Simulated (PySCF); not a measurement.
Gas-phase reaction: 4 CH2Cl = 2 CHCl2 + C2H6

Energies from PySCF, thermal terms from the rigid-rotor harmonic-oscillator model, ideal gas at 1 bar. † marks an energy on the PBE0/def2-TZVP geometry and frequencies; other levels use their own. Open shells (unrestricted): CH2Cl (multiplicity 2), CHCl2 (multiplicity 2); the rest are closed-shell singlets. B3LYP is the form with VWN-RPA correlation. CH2Cl, CHCl2: computed as isolated molecules; such fragments, hydroxides, amides, oligomers or adducts are transient or little studied in the gas.

```
level               ΔH°(298 K), kJ
------------------  --------------
B3LYP/def2-TZVP†              -338
PBE/def2-SVP                     …
PBE0/def2-QZVP†                  …
PBE0/def2-SVP†                -371
ωB97M-V/def2-TZVP†            -367
ωB97X-V/def2-TZVP†               …
```

### Question
Fill in the missing entries.

### Answer

- PBE/def2-SVP, ΔH°(298 K), kJ: -383
- PBE0/def2-QZVP†, ΔH°(298 K), kJ: -352
- ωB97X-V/def2-TZVP†, ΔH°(298 K), kJ: -368
